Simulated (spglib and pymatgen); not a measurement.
LuB2Ru in Pnma

Space group Pnma (No. 62); a = 5.7922 Å, b = 5.2344 Å, c = 6.2615 Å, α = β = γ = 90.00°

| atom | site | symmetry | x | y | z |
|---|---|---|---|---|---|
| Lu | 4c | .m. | 0.0105 | 0.2500 | 0.1662 |
| B | 8d | 1 | 0.1358 | 0.5832 | 0.4639 |
| Ru | 4c | .m. | 0.1806 | 0.2500 | 0.6811 |

In the conventional cell, repeated periodically, the Lu atom at (0.0105, 0.2500, 0.1662) of the first cell is replaced by Sc; no atom relaxes.

Problem. Which space group has the crystal after this change?

Solution. Monoclinic, point group m (order 2, from 8), Pearson symbol mP16. Sites in one of the equivalent settings:

Space group Pm (No. 6); a = 5.7922 Å, b = 5.2344 Å, c = 6.2615 Å, α = 90.00°, β = 90.00°, γ = 90.00°

```
atom  site  symmetry       x       y       z
----  ----  --------  ------  ------  ------
Lu      1a         m  0.5105  0.0000  0.3338
Lu      1b         m  0.4895  0.5000  0.6662
Lu      1b         m  0.9895  0.5000  0.8338
Sc      1a         m  0.0105  0.0000  0.1662
B       2c         1  0.1358  0.3332  0.4639
B       2c         1  0.8642  0.1668  0.5361
B       2c         1  0.3642  0.1668  0.9639
B       2c         1  0.6358  0.3332  0.0361
Ru      1b         m  0.8194  0.5000  0.3189
Ru      1a         m  0.1806  0.0000  0.6811
Ru      1a         m  0.6806  0.0000  0.8189
Ru      1b         m  0.3194  0.5000  0.1811
```

Coordinates from mp-29239 of the Materials Project (computed, not measured). (spglib and pymatgen; tolerance 0.01 Å.)
